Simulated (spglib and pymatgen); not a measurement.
The cell below is in an arbitrary setting: basis, origin, orientation and order of atoms are not standard.

```
CELL_PARAMETERS angstrom
     -0.01534     5.35465     9.84622
     -2.10915    -3.39178     1.84126
      1.42765    -0.56358    11.10247
ATOMIC_POSITIONS crystal
  As 0.29698 0.69030 0.30456
  As 0.79698 0.43788 0.05698
  As 0.29698 0.93788 0.05698
  As 0.79698 0.19030 0.30456
  Pd 0.79698 0.56409 0.43077
  Pd 0.29698 0.06409 0.43077
  Pd 0.79698 0.06409 0.93077
  Pd 0.29698 0.56409 0.93077
  Sr 0.79698 0.81409 0.68077
  Sr 0.29698 0.31409 0.68077
```

Task: Determine the space group and list the independent atoms.

Result: Tetragonal, point group 4/mmm, Pearson symbol tI10; the primitive cell holds 5 atoms. Sites, in one of the equivalent choices of origin:

Space group I4/mmm (No. 139); a = 4.3981 Å, b = 4.3981 Å, c = 10.3091 Å, α = 90.00°, β = 90.00°, γ = 90.00°

```json
[
 {"atom": "Sr", "site": "2a", "symmetry": "4/mmm", "x": "0.0000", "y": "0.0000", "z": "0.0000"},
 {"atom": "As", "site": "4e", "symmetry": "4mm", "x": "0.0000", "y": "0.0000", "z": "0.3762"},
 {"atom": "Pd", "site": "4d", "symmetry": "-4m2", "x": "0.0000", "y": "0.5000", "z": "0.2500"}
]
```

Coordinates from mp-4370 of the Materials Project (computed, not measured). (spglib and pymatgen; tolerance 0.01 Å.)
